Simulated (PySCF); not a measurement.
CH4GeO2, SMILES O=[CH][GeH2][OH].

Geometry optimised at B3LYP-D3(BJ)/def2-SVP. This is a generated structure with no PubChem entry under its InChIKey; it may be hypothetical. One conformer was computed; it need not be the lowest.

Computed with PBE/def2-TZVP run with PySCF.

Gas-phase values at a fixed geometry.

Estimate the frontier levels, gap, dipole moment and polarisability. (An estimate is asked for; the answer gives what the named calculation found.)


| Item | Value |
|---|---|
| highest occupied level | -5.66 eV |
| lowest empty level | -2.86 eV |
| orbital gap | 2.81 eV |
| dipole moment | 0.350 e·Å |
| quadrupole, principal values (traceless, Buckingham form, about the centre of nuclear charge) | -11.90, 3.36, 8.54 D·Å |
| mean static polarisability | 50.8 bohr³ (7.53 Å³) |
| polarisability, principal values | 41.6, 50.6, 60.2 bohr³ |
